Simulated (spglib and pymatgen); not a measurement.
```yaml
crystal:
  lattice:
    - [-2.57244, 2.67966, 3.66269]
    - [2.57244, -2.67966, 3.66269]
    - [2.57244, 2.67966, -3.66269]
  atoms:
    - { symbol: Er, position: [0.37565, 0.12565, 0.25000] }
    - { symbol: Er, position: [0.62435, 0.87435, 0.75000] }
    - { symbol: Fe, position: [0.00000, 0.50000, 0.00000] }
    - { symbol: Fe, position: [0.00000, 0.00000, 0.50000] }
    - { symbol: Ru, position: [0.50000, 0.50000, 0.00000] }
    - { symbol: Ru, position: [0.00000, 0.50000, 0.50000] }
```

Q: Give the reciprocal lattice vectors (with 2π) and the volume of the Brillouin zone.

A: rows in 1/Å:
```
0.0000  1.1724  0.8577
1.2213  0.0000  0.8577
1.2213  1.1724  0.0000
```

Zone volume 2.456 Å⁻³.

Q: How many irreducible k-points remain of a Γ-centred 12×12×12 mesh, with time reversal?

A: 280 of 1728.

The structure is the DFT-relaxed one (GGA, GGA+U or r2SCAN) of Materials Project entry mp-1225543. Analysis: spglib and pymatgen, 0.01 Å.
